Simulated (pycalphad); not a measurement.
## Effect of Al content in Mg-Cu-Al

Computed with pycalphad from the COST 507 light-alloy database (1999), at 1 atm. The database dates from 1999; later assessments differ in places, in temperatures and in the compounds included. Amounts are mole fractions of atoms.

**Question.** One of these alloys has its liquidus at 844 K, its solidus at 759 K, and holds HCP_A3 0.79, QPHASE 0.16, LAVES_C36 0.04 at 475 K. Which?
A) Mg-4.38Cu-0.76Al (at.%)
B) Mg-4.38Cu-3.03Al (at.%)
C) Mg-4.38Cu-9.09Al (at.%)
D) Mg-4.38Cu-2.27Al (at.%)

**Answer.** C, Mg-4.38Cu-9.09Al (at.%). The others: Mg-4.38Cu-0.76Al (at.%), liquidus 882, solidus 754; Mg-4.38Cu-2.27Al (at.%), liquidus 875, solidus 778; Mg-4.38Cu-3.03Al (at.%), liquidus 872, solidus 797

Database names, with the compositions (at.%) that they take in these runs: LAVES_C36: Cu 30-38 Al 29-37 Mg 33; QPHASE: Al 44 Mg 38 Cu 19. HCP_A3 is hcp.
